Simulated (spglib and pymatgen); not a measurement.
A powder of EuSiNi₂Ge is tetragonal.

Simulated powder pattern, Cu Kα1, λ = 1.54056 Å (kinematic, ideal powder, no thermal factors, no anomalous dispersion; the 18 strongest lines at most, above 1 %, up to 2θ = 90°):

```json
[
 {"2θ (°)": "23.56", "I/Imax (%)": "28"},
 {"2θ (°)": "30.99", "I/Imax (%)": "15"},
 {"2θ (°)": "34.85", "I/Imax (%)": "77"},
 {"2θ (°)": "35.97", "I/Imax (%)": "100"},
 {"2θ (°)": "36.10", "I/Imax (%)": "10"},
 {"2θ (°)": "44.39", "I/Imax (%)": "52"},
 {"2θ (°)": "50.86", "I/Imax (%)": "7.5"},
 {"2θ (°)": "51.05", "I/Imax (%)": "21"},
 {"2θ (°)": "57.64", "I/Imax (%)": "36"},
 {"2θ (°)": "58.50", "I/Imax (%)": "9.6"},
 {"2θ (°)": "64.59", "I/Imax (%)": "16"},
 {"2θ (°)": "64.83", "I/Imax (%)": "20"},
 {"2θ (°)": "69.93", "I/Imax (%)": "16"},
 {"2θ (°)": "75.54", "I/Imax (%)": "8.0"},
 {"2θ (°)": "76.21", "I/Imax (%)": "21"},
 {"2θ (°)": "76.28", "I/Imax (%)": "4.2"},
 {"2θ (°)": "76.59", "I/Imax (%)": "4.7"},
 {"2θ (°)": "86.69", "I/Imax (%)": "4.7"}
]
```

### Question
Assign Miller indices and find the cell.

### Answer
Centring I, a = 4.0779 Å, b = 4.0779 Å, c = 9.9440 Å, α = 90.00°, β = 90.00°, γ = 90.00°. Lines: 23.56° (101), 30.99° (110), 34.85° (103), 35.97° (112), 36.10° (004), 44.39° (200), 50.86° (211), 51.05° (105), 57.64° (213), 58.50° (204), 64.59° (220), 64.83° (116), 69.93° (215), 75.54° (303), 76.21° (312), 76.28° (224), 76.59° (008), 86.69° (305). The structure behind the pattern has space group I4mm (No. 107); the lines alone need not fix it.

The structure is the DFT-relaxed one (GGA, GGA+U or r2SCAN) of Materials Project entry mp-1225155. By spglib and pymatgen, symprec 0.01 Å.
